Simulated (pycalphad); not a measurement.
**Effect of Zn content in Mg-Zn-Cu**

All values are pycalphad results on the COST 507 light-alloy database (1999) (1 atm), not direct measurements. The data set is of 1999 and partly superseded. Phase fractions are per mole of atoms. Kinetics are ignored, which matters at the lower temperatures.

```tsv
alloy	liquidus (K)	first solid	solidus (K)	phases at 390 K
Mg-1.999Zn-1.559Cu (wt.%)	912	hcp	713	hcp 0.98, LAVES_C15 0.02
Mg-3.923Zn-1.54Cu (wt.%)	906	hcp	721	hcp 0.97, LAVES_C15 0.03, LAVES_C36 under 0.01
Mg-7.658Zn-1.503Cu (wt.%)	894	hcp	693	hcp 0.95, LAVES_C36 0.04, MGZN 0.01
Mg-11.22Zn-1.468Cu (wt.%)	881	hcp	661	hcp 0.91, MGZN 0.08, LAVES_C36 0.01
Mg-14.61Zn-1.434Cu (wt.%)	869	hcp	642	hcp 0.88, MGZN 0.12
Mg-26.77Zn-1.314Cu (wt.%)	813	hcp	626	hcp 0.76, MGZN 0.24
```

Database names, with the compositions (at.%) that they take in these runs: LAVES_C15: Zn 32-45 Mg 33 Cu 22-34; LAVES_C36: Zn 49-54 Mg 33 Cu 12-17; MGZN: Zn 46-49 Mg 48 Cu 3-6.
